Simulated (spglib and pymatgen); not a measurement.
```
CELL_PARAMETERS angstrom
      4.46760     0.00000     0.00000
      0.00000     4.46760     0.00000
      0.00000     0.00000    10.57235
ATOMIC_POSITIONS crystal
  Ce 0.00000 0.50000 0.23912
  Ce 0.50000 0.00000 0.76088
  Cu 0.00000 0.00000 0.00000
  Cu 0.50000 0.50000 0.00000
  Cu 0.00000 0.50000 0.63522
  Cu 0.50000 0.00000 0.36478
  Sn 0.00000 0.00000 0.50000
  Sn 0.50000 0.50000 0.50000
  Sn 0.00000 0.50000 0.87416
  Sn 0.50000 0.00000 0.12584
```

Question: Convert this structure to an XYZ file.

Answer: 
```xyz
10
Lattice="4.4676 0.0000 0.0000 0.0000 4.4676 0.0000 0.0000 0.0000 10.5724" Properties=species:S:1:pos:R:3 pbc="T T T"
Ce     0.0000     2.2338     2.5281
Ce     2.2338     0.0000     8.0443
Cu     0.0000     0.0000     0.0000
Cu     2.2338     2.2338     0.0000
Cu     0.0000     2.2338     6.7158
Cu     2.2338     0.0000     3.8566
Sn     0.0000     0.0000     5.2862
Sn     2.2338     2.2338     5.2862
Sn     0.0000     2.2338     9.2419
Sn     2.2338     0.0000     1.3304
```

Structure: Materials Project mp-1080173, relaxed with DFT. Worked out with spglib and pymatgen to 0.01 Å.
